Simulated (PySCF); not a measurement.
Gas-phase reaction: H₃SiPH₂ + H ⇌ PH₃ + SiH₃

Method: PySCF energies plus ideal-gas RRHO corrections (1 bar). † marks an energy on the PBE0/def2-TZVP geometry and frequencies. MP2 freezes the core. Open shells (unrestricted): H (multiplicity 2), SiH₃ (multiplicity 2); the rest are closed-shell singlets. MP2 isn't extrapolated to the basis-set limit; its ΔH°(298 K) is -42.8 kJ in def2-SVP and -36.3 kJ in def2-TZVPP. The harmonic model lacks anharmonicity and excited electronic states, which grow with temperature; levels with a mode under 35 cm⁻¹ are left out. Internal rotation in H₃SiPH₂ is treated as a harmonic vibration of one conformer, which makes the entropy rough.

ΔH° and ΔS° at 298 K: HF/def2-TZVP† -51 kJ, 33 J/K; MP2/def2-SVP† -43 kJ, 33 J/K; MP2/def2-TZVPP† -36 kJ, 33 J/K.

Task: With the heat capacities included, give log10 K (1 bar) at 1000, 1200, 1800, 2000, 2500 K from HF/def2-TZVP†, MP2/def2-SVP†, MP2/def2-TZVPP†.

Result: 
```
T (K)  HF/def2-TZVP†  MP2/def2-SVP†  MP2/def2-TZVPP†
-----  -------------  -------------  ---------------
1000             3.9            3.5              3.1
1200             3.3            3.0              2.7
1800             2.3            2.0              1.9
2000             2.1            1.8              1.7
2500             1.6            1.4              1.3
```
